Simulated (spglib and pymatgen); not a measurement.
Space group C2/c (No. 15); a = 13.0874 Å, b = 4.8766 Å, c = 13.7343 Å, α = 90.00°, β = 108.89°, γ = 90.00°

```json
[
 {"atom": "Sn", "site": "8f", "symmetry": "1", "x": "0.1159", "y": "0.4697", "z": "0.1858"},
 {"atom": "Sn", "site": "8f", "symmetry": "1", "x": "0.3715", "y": "0.4975", "z": "0.0577"},
 {"atom": "F", "site": "8f", "symmetry": "1", "x": "0.0320", "y": "0.1715", "z": "0.5828"},
 {"atom": "F", "site": "8f", "symmetry": "1", "x": "0.1767", "y": "0.3410", "z": "0.0421"},
 {"atom": "F", "site": "8f", "symmetry": "1", "x": "0.2573", "y": "0.2335", "z": "0.3061"},
 {"atom": "F", "site": "8f", "symmetry": "1", "x": "0.3849", "y": "0.2174", "z": "0.1797"}
]
```

Q: Decompose the zone-centre vibrations into irreducible representations and say which are IR or Raman active.

A: Point group 2/m, 24 atoms in the primitive cell, 72 modes. Γ = 18Ag + 18Bg + 18Au + 18Bu. Acoustic: Au + 2Bu. IR active: 17Au + 16Bu. Raman active: 18Ag + 18Bg. Silent: none. (Labels as in phonopy's character tables, standard setting.)

The structure is the DFT-relaxed one (GGA, GGA+U or r2SCAN) of Materials Project entry mp-2843. (spglib and pymatgen; tolerance 0.01 Å.)
